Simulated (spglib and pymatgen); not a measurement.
## O$_{2}$: one structure

```
CELL_PARAMETERS angstrom
      3.18165    -3.99566     0.00000
      3.18165     3.99566     0.00000
     -1.14559     0.00000     3.28792
ATOMIC_POSITIONS crystal
  O  0.90124 0.23356 0.15138
  O  0.09876 0.76644 0.84862
  O  0.76644 0.09876 0.34862
  O  0.23356 0.90124 0.65138
  O  0.23281 0.28137 0.30326
  O  0.76719 0.71863 0.69674
  O  0.71863 0.76719 0.19674
  O  0.28137 0.23281 0.80326
```

Compute the reciprocal basis b1, b2, b3 (a_i·b_j = 2π δ_ij).

rows in 1/Å:
```
 0.9874  -0.7863   0.3440
 0.9874   0.7863   0.3440
 0.0000   0.0000   1.9110
```

Zone volume 2.967 Å⁻³.

Reduce the Γ-centred 9×9×13 Monkhorst–Pack mesh by symmetry and time reversal: how many points are left?

295 of 1053.

Structure: Materials Project mp-1180050, relaxed with DFT. By spglib and pymatgen, symprec 0.01 Å.
